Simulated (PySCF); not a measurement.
Gas-phase reaction: Ga(CH3)2NH2 + C2H6 ⇌ Ga(CH3)3.NH3 + CH2

Computed with PySCF and rigid-rotor harmonic-oscillator thermochemistry at 1 bar. † marks an energy on the PBE0/def2-TZVP geometry and frequencies; other levels use their own. MP2 and CCSD(T) freeze the core. Open shells (unrestricted): CH2 (multiplicity 3); the rest are closed-shell singlets. B3LYP is the form with VWN-RPA correlation. Ga: all electrons, no relativistic terms. Adducts (Ga(CH3)3.NH3) have no counterpoise correction, and HF, PBE, BLYP, B3LYP and PBE0 lack dispersion. Ga(CH3)2NH2: computed as isolated molecules; such fragments, hydroxides, amides, oligomers or adducts are transient or little studied in the gas. MP2 isn't extrapolated to the basis-set limit. CCSD(T) isn't extrapolated to the basis-set limit.

```tsv
level	ΔH°(298 K), kJ
B3LYP/def2-TZVP†	411
CCSD(T)/def2-SVP†	381
MP2/def2-SVP†	388
MP2/def2-TZVPP†	396
PBE/def2-SVP	[?]
PBE/def2-TZVP†	[?]
LDA/def2-TZVP†	[?]
```

Question: What belongs in the gaps?

Answer: 
- PBE/def2-SVP, ΔH°(298 K), kJ: 414
- PBE/def2-TZVP†, ΔH°(298 K), kJ: 414
- LDA/def2-TZVP†, ΔH°(298 K), kJ: 456
